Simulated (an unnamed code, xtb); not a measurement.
Bond length: GFN2-xTB against PBE0 for 13 species with N–H bonds (Å; each level at its own relaxed geometries; xtb for GFN2-xTB; the unnamed code for the rest; where no basis is named, def2-TZVP; DFT functionals carry a dispersion term only where D3 is named).

```
species                                                 quantity  GFN2-xTB
-------------------------------------------------  -------------  --------
[H8NSi2]+ (SMILES [SiH3][NH2+][SiH3]), singlet     mean N–H bond     1.019
C2H11NSi2 (SMILES C[C@H](N)[SiH2][SiH3]), singlet  mean N–H bond     1.015
C2H7NSi (SMILES [H]/N=C\[SiH2]C), singlet          mean N–H bond     1.021
CH7NSi (SMILES C[SiH2]N), singlet                  mean N–H bond     1.007
Al(Me)3(NH3), singlet                              mean N–H bond     1.014
[H6NSi2]+, singlet                                 mean N–H bond     1.016
[Ga(Me)2(NH3)]+, singlet                           mean N–H bond     1.022
C2H6GaN (SMILES C=[C](N)[GaH2]), singlet           mean N–H bond     1.014
CH6GaN, [CH3][GaH][NH2] (Cs), singlet              mean N–H bond     1.013
H7NSi3 (SMILES N1[SiH2][SiH2][SiH2]1), singlet     mean N–H bond     1.008
CH9NSi2 (SMILES N[SiH2]C[SiH3]), singlet           mean N–H bond     1.007
C2H9NSi (SMILES CCN[SiH3]), singlet                mean N–H bond     1.009
Ga(Me)3(NH3), singlet                              mean N–H bond     1.016
```

Problem. Predict the sign and size of the difference between GFN2-xTB and PBE0 for these rows.

Solution. Over these rows GFN2-xTB lies above PBE0 in 5 and below it in 7. Mean signed difference +0.001 Å (median -0.001), mean absolute 0.002 Å. Range: -0.003 ([H8NSi2]+ (SMILES [SiH3][NH2+][SiH3]), singlet) to +0.007 (C2H6GaN (SMILES C=[C](N)[GaH2]), singlet); nearest: C2H9NSi (SMILES CCN[SiH3]), singlet.

| species | quantity | GFN2-xTB | PBE0 | GFN2-xTB − PBE0 |
|---|---|---|---|---|
| [H8NSi2]+ (SMILES [SiH3][NH2+][SiH3]), singlet | mean N–H bond | 1.019 | 1.023 | -0.003 |
| C2H11NSi2 (SMILES C[C@H](N)[SiH2][SiH3]), singlet | mean N–H bond | 1.015 | 1.014 | +0.001 |
| C2H7NSi (SMILES [H]/N=C\[SiH2]C), singlet | mean N–H bond | 1.021 | 1.023 | -0.002 |
| CH7NSi (SMILES C[SiH2]N), singlet | mean N–H bond | 1.007 | 1.008 | -0.001 |
| Al(Me)3(NH3), singlet | mean N–H bond | 1.014 | 1.015 | -0.001 |
| [H6NSi2]+, singlet | mean N–H bond | 1.016 | 1.018 | -0.002 |
| [Ga(Me)2(NH3)]+, singlet | mean N–H bond | 1.022 | 1.019 | +0.003 |
| C2H6GaN (SMILES C=[C](N)[GaH2]), singlet | mean N–H bond | 1.014 | 1.007 | +0.007 |
| CH6GaN, [CH3][GaH][NH2] (Cs), singlet | mean N–H bond | 1.013 | 1.006 | +0.007 |
| H7NSi3 (SMILES N1[SiH2][SiH2][SiH2]1), singlet | mean N–H bond | 1.008 | 1.009 | -0.001 |
| CH9NSi2 (SMILES N[SiH2]C[SiH3]), singlet | mean N–H bond | 1.007 | 1.008 | -0.001 |
| C2H9NSi (SMILES CCN[SiH3]), singlet | mean N–H bond | 1.009 | 1.009 | 0.000 |
| Ga(Me)3(NH3), singlet | mean N–H bond | 1.016 | 1.014 | +0.003 |

PBE0 is itself an approximate functional, so these are differences between two approximations. How the rows were picked: each rests on the lowest structure that PBE0 found for a species, here main-group singlets alone whose bonds of this kind lie within 0.06 Å of each other, and only if it has the bonds drawn (isomer and cluster sets apart). 26 such values of this class stand on points that pass the checks (modes over 15 cm⁻¹, clear bonding, no singlet with degenerate open orbitals and, where defined, T1 under 0.022 for singlets or 0.03 for open shells and <S²> within 0.1 of the pure value); species with a large T1 in CCSD(T) are not taken. For 15 of them GFN2-xTB reaches like points (same bonds, angles within 12°, torsions within 30°, angle sums at three-coordinate atoms within 8°) that pass too; the other 11 are left out, so the spread may be understated. These 13, one a species, are a random draw from those not tabulated elsewhere. Differences are taken before rounding.

C2H6GaN (SMILES C=[C](N)[GaH2]), singlet: The multiplicity was held at 1; other spin states were not compared, and one may lie lower.
